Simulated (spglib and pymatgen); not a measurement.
# Zr6MnBi2: a form to analyse

This cell was written in a non-standard basis with a shifted origin.

```
CELL_PARAMETERS angstrom
      3.92579    -6.79968     0.00000
     -3.92579     6.79968     3.84041
    -11.77738     6.79968    -3.84041
ATOMIC_POSITIONS crystal
  Bi 0.23295 0.55163 0.37143
  Bi 0.56628 0.88497 0.70477
  Mn 0.39962 0.71830 0.03810
  Zr 0.18664 0.98064 0.80044
  Zr 0.61290 0.32494 0.64474
  Zr 0.57970 0.11166 0.43146
  Zr 0.00626 0.71830 0.03810
  Zr 0.13728 0.21830 0.03810
  Zr 0.37494 0.45596 0.27576
```

### Question
Find the space group, the conventional cell and the occupied Wyckoff positions.

### Answer
Hexagonal, point group -6m2, Pearson symbol hP9; the primitive cell holds 9 atoms. Sites, in one of the equivalent choices of origin:

Space group P-62m (No. 189); a = b = 7.852 Å, c = 3.840 Å, α = β = 90.00°, γ = 120.00°

```json
[
 {"atom": "Zr", "site": "3g", "symmetry": "m2m", "x": "0.2377", "y": "0.2377", "z": "0.5000"},
 {"atom": "Zr", "site": "3f", "symmetry": "m2m", "x": "0.0000", "y": "0.3934", "z": "0.0000"},
 {"atom": "Mn", "site": "1a", "symmetry": "-62m", "x": "0.0000", "y": "0.0000", "z": "0.0000"},
 {"atom": "Bi", "site": "2d", "symmetry": "-6..", "x": "0.3333", "y": "0.6667", "z": "0.5000"}
]
```

Structure: Materials Project mp-1205996, relaxed with DFT. Analysis: spglib and pymatgen, 0.01 Å.
